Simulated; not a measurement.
Rows from a G0W0 calculation on SrTiO3 (I4/mcm) (G0W0 on PBE+U, plane waves, PAW; PAW set soft_1; 4×4×4 mesh, 493 empty bands, screening to 150 eV, PAW set soft_1 files), in eV. Spin-orbit coupling is left out.

```csv
row,k,band,start,Σx,Σc at the solution,Vxc
A,Γ,c3,12.262,-12.546,-6.471,-19.781
B,Γ,v1,10.129,-26.146,4.666,-21.025
C,Γ,v3,10.122,-26.133,4.667,-21.011
D,Γ,c1,12.261,-12.549,-6.467,-19.779
```

**Question.** Give the quasiparticle energies and the shift of each level.

The quasiparticle equation reads E = start + Σx + Σc(E) − Vxc.

```csv
row,E (eV),shift (eV)
A,13.025,+0.763
B,9.674,−0.455
C,9.667,−0.456
D,13.024,+0.763
```

Limits: not at the basis limit; no spin-orbit coupling.

Cost of the run (G0W0, PBE+U, SrTiO3, 10 atoms, k-mesh 4×4×4, cutoff 420 eV, 493 empty bands, screening cutoff 150 eV, contour deformation): 31 s of wall time on 1 × NVIDIA H100 80GB HBM3 (shared by up to 6 runs) with 2 threads of AMD EPYC 7R13 (Zen 3), shared host.

[Paths, hosts, dates, memory and timing lines, banners, echoed tables and standing remarks are left out of the program output.]

[Logs are printed without paths, hosts, clocks, repeated set-up lines and the standing remarks that a program may print on its own settings, such as how far it seeks lower states.]

[Runs of the session that timed out or met a known fault of the program may be left out.]

[Cells called generated may have been cut or substituted from an entry of the Crystallography Open Database or the Materials Project.]

[Hosts, paths, dates, database ids (printed as entryN), source tags and the programs' standing remarks are cut or masked in the printed files.]
